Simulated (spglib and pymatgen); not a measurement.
## Sr$_{2}$ZnWO$_{6}$ in Fm-3m

```cif
data_O24Sr8W4Zn4
_chemical_formula_sum 'Sr8 Zn4 W4 O24'
_space_group_name_H-M_alt 'Fm-3m'
_space_group_IT_number 225
_space_group_name_Hall '-F 4 2 3'
_cell_length_a 8.07105
_cell_length_b 8.07105
_cell_length_c 8.07105
_cell_angle_alpha 90.000
_cell_angle_beta 90.000
_cell_angle_gamma 90.000
loop_
_atom_site_label
_atom_site_type_symbol
_atom_site_symmetry_multiplicity
_atom_site_Wyckoff_symbol
_atom_site_fract_x
_atom_site_fract_y
_atom_site_fract_z
_atom_site_occupancy
Sr1 Sr 8 c 0.25000 0.25000 0.25000 1
Zn1 Zn 4 b 0.50000 0.50000 0.50000 1
W1 W 4 a 0.00000 0.00000 0.00000 1
O1 O 24 e 0.00000 0.00000 0.24103 1
```

Problem. Decompose the zone-centre vibrations into irreducible representations and say which are IR or Raman active.

Solution. Point group m-3m, 10 atoms in the primitive cell, 30 modes. Γ = A1g + Eg + T1g + 2T2g + 5T1u + T2u. Acoustic: T1u. IR active: 4T1u. Raman active: A1g + Eg + 2T2g. Silent: T1g + T2u. (Labels as in phonopy's character tables, standard setting.)

Problem. Can this crystal be polar, piezoelectric or chiral, and how many independent tensor components has it?

Solution. 
```
Property                                                                                Value
------------------------  -------------------------------------------------------------------
Point group                                                                              m-3m
Centre of inversion                                                                       yes
Chiral (Sohncke) group                                                                     no
Spontaneous polarisation                                                            forbidden
Dielectric tensor                                       1 independent; non-zero ε11, ε22, ε33
Piezoelectric tensor                                                                 all zero
Elastic tensor            3 independent; non-zero C11, C12, C13, C22, C23, C33, C44, C55, C66
```

(Cartesian frame: a along x, b in the xy plane; Voigt indices.)

The structure is the DFT-relaxed one (GGA, GGA+U or r2SCAN) of Materials Project entry mp-19282. By spglib and pymatgen, symprec 0.01 Å.
